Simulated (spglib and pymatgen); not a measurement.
**BaEu2Mn2O7: one structure**

The cell below is in an arbitrary setting: basis, origin, orientation and order of atoms are not standard.

```xyz
24
Lattice="11.1510 -3.8510 16.2490 -6.9363 6.8144 -18.4390 -2.3602 7.2266 -9.0747" Properties=species:S:1:pos:R:3 pbc="T T T"
Ba     2.8525     4.9713    -3.2940
Ba     6.3303     1.5415     5.9135
Eu     4.8638     4.3275    -0.2943
Eu     4.3190     2.1853     2.9138
Eu     0.7901     5.7344    -6.2304
Eu     8.3926     0.7784     8.8499
Mn     1.8649     3.0875    -0.5880
Mn    -1.6090     6.5082    -9.8004
Mn    -3.8332     7.2763   -13.0414
Mn    -0.3593     3.8557    -3.8290
O      3.5398     2.6233    -1.5707
O      2.6496     7.3803    -7.5802
O     -4.3990     5.3649   -13.1389
O      4.6447     0.0323     4.2051
O     -2.7534     6.9679   -11.3808
O     -0.4032     5.9469    -8.2393
O     -4.8937     7.4977   -14.7828
O     -2.1454     4.5867    -9.8550
O     -4.0109     9.6805   -17.2857
O      6.8983    -0.7460     7.4891
O      1.0669     3.4773    -5.1741
O     -1.0404     1.9956    -4.0791
O      0.7852     3.3960    -2.2487
O      1.4324     1.1416    -0.4757
```

Find the space group, the conventional cell and the occupied Wyckoff positions.

Orthorhombic, point group mmm, Pearson symbol oS48; the primitive cell holds 24 atoms. Sites, in one of the equivalent choices of origin:

Space group Cmcm (No. 63); a = 20.0800 Å, b = 5.6573 Å, c = 5.5983 Å, α = β = γ = 90.00°

```json
[
 {"atom": "Ba", "site": "4c", "symmetry": "m2m", "x": "0.0000", "y": "0.7476", "z": "0.2500"},
 {"atom": "Eu", "site": "8g", "symmetry": "..m", "x": "0.3173", "y": "0.2348", "z": "0.2500"},
 {"atom": "Mn", "site": "8g", "symmetry": "..m", "x": "0.0997", "y": "0.2486", "z": "0.2500"},
 {"atom": "O", "site": "8e", "symmetry": "2..", "x": "0.3990", "y": "0.0000", "z": "0.0000"},
 {"atom": "O", "site": "8g", "symmetry": "..m", "x": "0.2014", "y": "0.2849", "z": "0.2500"},
 {"atom": "O", "site": "8e", "symmetry": "2..", "x": "0.1109", "y": "0.0000", "z": "0.0000"},
 {"atom": "O", "site": "4c", "symmetry": "m2m", "x": "0.0000", "y": "0.2324", "z": "0.2500"}
]
```

The structure is the DFT-relaxed one (GGA, GGA+U or r2SCAN) of Materials Project entry mp-579071. Worked out with spglib and pymatgen to 0.01 Å.
